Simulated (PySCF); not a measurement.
Gas-phase reaction: 2 SnHCl + 5 SnH2Cl2 → 3 SnH4 + 4 SnCl3

Method: PySCF energies plus ideal-gas RRHO corrections (1 bar). † marks an energy on the PBE0/def2-TZVP geometry and frequencies; other levels use their own. Open shells (unrestricted): SnCl3 (multiplicity 2); the rest are closed-shell singlets. Sn: scalar-relativistic def2 core potential, no spin-orbit coupling. SnHCl, SnH2Cl2, SnCl3: computed as isolated molecules; such fragments, hydroxides, amides, oligomers or adducts are transient or little studied in the gas. The harmonic model lacks anharmonicity and excited electronic states, which grow with temperature; levels with a mode under 35 cm⁻¹ are left out. Soft modes under 120 cm⁻¹ make the harmonic entropy rough for SnH2Cl2, SnCl3.

ΔH° and ΔS° at 298 K: BLYP/def2-TZVP† 183 kJ, -30 J/K; HF/def2-TZVP† 202 kJ, -30 J/K; PBE/def2-TZVP† 183 kJ, -30 J/K; PBE0/def2-TZVP 213 kJ, -30 J/K.

With the heat capacities included, give log10 K (1 bar) at 500, 600, 800, 1200, 1600 K from BLYP/def2-TZVP†, HF/def2-TZVP†, PBE/def2-TZVP†, PBE0/def2-TZVP.


```
T (K)  BLYP/def2-TZVP†  HF/def2-TZVP†  PBE/def2-TZVP†  PBE0/def2-TZVP
-----  ---------------  -------------  --------------  --------------
500              -20.7          -22.7           -20.7           -23.8
600              -17.5          -19.1           -17.5           -20.1
800              -13.5          -14.7           -13.5           -15.5
1200              -9.5          -10.3            -9.5           -10.8
1600              -7.5           -8.1            -7.5            -8.5
```
